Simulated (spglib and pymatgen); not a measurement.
Space group Fd-3m, origin choice 1 (No. 227); a = b = c = 8.026 Å, α = β = γ = 90.00°

```
atom  site  symmetry       x       y       z
----  ----  --------  ------  ------  ------
Bi      8b      -43m  0.5000  0.5000  0.5000
Au     16c      .-3m  0.1250  0.1250  0.1250
```

In the conventional cell, repeated periodically, the Bi atom at (0.5000, 0.5000, 0.5000) of the first cell is removed; no atom relaxes.

Q: Which space group has the crystal after this change?

A: Cubic, point group -43m (order 24, from 48), Pearson symbol cP23. Geometry alone; nothing is said of energy. Sites in one of the equivalent settings:

Space group P-43m (No. 215); a = b = c = 8.0265 Å, α = β = γ = 90.00°

```tsv
atom	site	symmetry	x	y	z
Bi	3d	-42.m	0.0000	0.0000	0.5000
Bi	4e	.3m	0.7500	0.7500	0.7500
Au	4e	.3m	0.1250	0.1250	0.1250
Au	12i	..m	0.1250	0.3750	0.3750
```

The structure is the DFT-relaxed one (GGA, GGA+U or r2SCAN) of Materials Project entry mp-570113. (spglib and pymatgen; tolerance 0.01 Å.)
